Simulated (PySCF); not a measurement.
Gas-phase reaction: 2 SiI4 + 3 SiH2 ⇌ 3 SiI2 + 2 SiH3I

Method: PySCF energies plus ideal-gas RRHO corrections (1 bar). † marks an energy on the PBE0/def2-TZVP geometry and frequencies; other levels use their own. MP2 and CCSD(T) freeze the core. All species are closed-shell singlets. I: scalar-relativistic def2 core potential, no spin-orbit coupling. MP2 isn't extrapolated to the basis-set limit; its ΔH°(298 K) is -300.7 kJ in def2-SVP and -277.5 kJ in def2-TZVPP. CCSD(T) isn't extrapolated to the basis-set limit. The harmonic model lacks anharmonicity and excited electronic states, which grow with temperature; levels with a mode under 35 cm⁻¹ are left out. Soft modes under 120 cm⁻¹ make the harmonic entropy rough for SiI4, SiI2.

```json
[
 {"level": "CCSD(T)/def2-SVP†", "ΔE electronic, kJ": "-332", "ΔH°(298 K), kJ": "-311", "ΔS°(298 K), J/K": "55", "ΔG°(1400 K), kJ": "-369"},
 {"level": "MP2/def2-TZVPP†", "ΔE electronic, kJ": "-298", "ΔH°(298 K), kJ": "-278", "ΔS°(298 K), J/K": "55", "ΔG°(1400 K), kJ": "-336"},
 {"level": "PBE/def2-SVP", "ΔE electronic, kJ": "-400", "ΔH°(298 K), kJ": "-380", "ΔS°(298 K), J/K": "54", "ΔG°(1400 K), kJ": "-437"},
 {"level": "PBE0/def2-TZVP", "ΔE electronic, kJ": "-365", "ΔH°(298 K), kJ": "-344", "ΔS°(298 K), J/K": "55", "ΔG°(1400 K), kJ": "-402"},
 {"level": "ωB97M-V/def2-TZVP†", "ΔE electronic, kJ": "-320", "ΔH°(298 K), kJ": "-299", "ΔS°(298 K), J/K": "55", "ΔG°(1400 K), kJ": "-357"}
]
```
ΔH° is lowest at PBE/def2-SVP and highest at MP2/def2-TZVPP†. No reference value is set beside these.
